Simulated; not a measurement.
Worked example: self-consistent single point of the (100) slab of MgH2 (cut from a parent of space group no. 136; 12 atoms in the cell) in the unnamed code.

Level of theory: PBE (plane waves, PAW; the unnamed code).

```yaml
crystal:
  lattice:
    - [4.53356, 0.00000, 0.00000]
    - [0.00000, 3.02906, 0.00000]
    - [0.00000, 0.00000, 22.57749]
  atoms:
    - { symbol: Mg, position: [0.00000, 0.00000, 0.44980] }
    - { symbol: Mg, position: [0.50000, 0.50000, 0.34940] }
    - { symbol: H, position: [0.30400, 0.00000, 0.31004] }
    - { symbol: H, position: [0.19600, 0.50000, 0.41044] }
    - { symbol: H, position: [0.80400, 0.50000, 0.48916] }
    - { symbol: H, position: [0.69600, 0.00000, 0.38876] }
    - { symbol: Mg, position: [0.00000, 0.00000, 0.65060] }
    - { symbol: Mg, position: [0.50000, 0.50000, 0.55020] }
    - { symbol: H, position: [0.30400, 0.00000, 0.51084] }
    - { symbol: H, position: [0.19600, 0.50000, 0.61125] }
    - { symbol: H, position: [0.80400, 0.50000, 0.68996] }
    - { symbol: H, position: [0.69600, 0.00000, 0.58956] }
```

Reference input (self-consistent single point, DFT, PBE, plane waves, default PAW files): basis.ecutwfc = 30.9 Ry; kpoints.mp_grid.grid = 5 7 1; hamiltonian.xc = pbe; hamiltonian.pseudopotentials = {kind: paw} (the program's default PAW files); scf.occupations.method = fermi_dirac; scf.occupations.width = 0.0007 Ry. This run's input differs from it in these lines:

Input for the unnamed code:
```diff
@@ -19,3 +19,3 @@
 basis:
-  ecutwfc: 30.9 Ry
+  ecutwfc: 61.7 Ry
 kpoints:
```

Output, abridged:

```
SCF iter   1: F=—  HF=-7823.226228 eV  |F-HF|=—  |Δ(HF+E_count)|=         —  Δρ=9.05e-4  dr2=5.63e-3  ethr=1.77e-3  ⟨swp⟩=8.3  Hψ=2260  notcnv=0  defer=1
all-band conjugate gradients solve this SCF's bands
preconditioner: auto → Resta (q_TF=auto, 1.999 Å⁻¹)
SCF iter   2: F=—  HF=-7823.226789 eV  |F-HF|=—  |Δ(HF+E_count)|=   5.61e-4  Δρ=4.41e-4  dr2=6.27e-4  ethr=1.17e-5  ⟨swp⟩=3.1  Hψ=777  notcnv=0  defer=62
   [... lines left out ...]
SCF iter   4: F=—  HF=-7823.227910 eV  |F-HF|=—  |Δ(HF+E_count)|=   3.10e-4  Δρ=2.95e-5  dr2=2.64e-6  ethr=1.96e-7  ⟨swp⟩=3.3  Hψ=639  notcnv=0  defer=62
iter 5 did not close the SCF: its close was put off for the readings that it lacked (scf_convergence_deferred on its scf_iter line)
SCF iter   5: F=-7823.227914 eV  HF=-7823.227914 eV  |F-HF|=1.08e-7  |Δ(HF+E_count)|=   3.71e-6  Δρ=3.95e-6  dr2=5.99e-8  ethr=5.50e-9  ⟨swp⟩=2.5  Hψ=659  notcnv=0  defer=62
SCF iter   6: F=-7823.227914 eV  HF=-7823.227914 eV  |F-HF|=4.53e-9  |Δ(HF+E_count)|=   1.28e-7  Δρ=1.03e-6  dr2=4.07e-9  ethr=1.25e-10  ⟨swp⟩=12.8  Hψ=2365  notcnv=0
SCF 1 converged in 6 iterations: F = -7823.227914 eV  dr2 = 4.07e-9
Free energy (F): -7823.227914 eV
Internal energy: -7823.227914 eV  (E = F + TS)
E sigma→0 (E₀):  -7823.227914 eV
Fermi energy:    -0.873430 eV
--- Forces (eV/Å), atoms counted from 1 ---
  atom   1  Mg     0.06041232     0.00000000    -0.00497148
  atom   2  Mg    -0.82408243    -0.00000000    -0.00927903
  atom   3  H      0.49600671     0.00000000     0.05174869
  atom   4  H      0.00553601     0.00000000     0.05281114
  atom   5  H      0.01216725     0.00000000    -0.02879996
  atom   6  H      0.24993816     0.00000000    -0.04728207
  atom   7  Mg    -0.82408243    -0.00000000     0.00927903
  atom   8  Mg     0.06041232     0.00000000     0.00497148
  atom   9  H      0.01216725     0.00000000     0.02879996
   [... lines left out ...]
  atom  12  H      0.00553601     0.00000000    -0.05281114
--- Stress (GPa, compression-positive) ---
       -0.622876      -0.000000       0.000000
       -0.000000      -1.719055       0.000000
        0.000000       0.000000      -0.171312
  P = ⅓ Tr σ = -0.8377 GPa (-8.377 kbar)
  The stress holds the Pulay correction. Without it, at fixed plane waves, as pw.x and ABINIT print it: P = -0.8382 GPa
```

The run converged in 6 iterations. Against the reference run the free energy drops by 1.2 meV/atom, the largest force stays at 0.824 eV/Å and the gap on the mesh stays at 3.360 eV.

The starting cell has typed, rounded lattice constants, without a prior relaxation at this level. The slab is cut from that crystal, and its faces are unrelaxed. Its lattice was rescaled by up to half a per cent.
